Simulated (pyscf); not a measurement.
Structures and frequencies: ωB97X-D3(BJ)/def2-SVP in PySCF.

SMILES: [OH][Al]([Cl])[O][SiH3]
```xyz
9

O     -2.2411     0.4689    -1.7072
Al    -0.6056     0.1795    -1.4075
Cl     0.7689     1.5082    -2.2324
O     -0.0681    -1.1230    -0.4827
Si     0.9896    -2.1386     0.2781
H     -2.9793    -0.0571    -1.3942
H      0.8667    -3.5114    -0.2908
H      0.6786    -2.1882     1.7355
H      2.3929    -1.6643     0.0986
```
Charge 0, spin multiplicity 1.

Task: What is the homolytic dissociation enthalpy (298 K, ωB97M-D3(BJ)/def2-TZVP) of the Al–O bond of HO–Al(Cl)–O–SiH₃ (SMILES [OH][Al]([Cl])[O][SiH3]), to [HO–Al–Cl]• + •O–SiH₃?

Result: Al–O to [HO–Al–Cl]• + •O–SiH₃: 133.4 kcal/mol. The 7 functionals that were run give +122.8 (PBE) to +133.4 kcal/mol (ωB97M-D3(BJ)). The radicals are drawn with the spin at the cut bond; how far it spreads was not checked. •O–SiH₃ lies 24.9 kcal/mol over its isomer HO–SiH₂•, and others may lie lower still (electronic energy, ωB97M-D3(BJ)). Other isomers of [HO–Al–Cl]• were not searched in full and may lie lower.
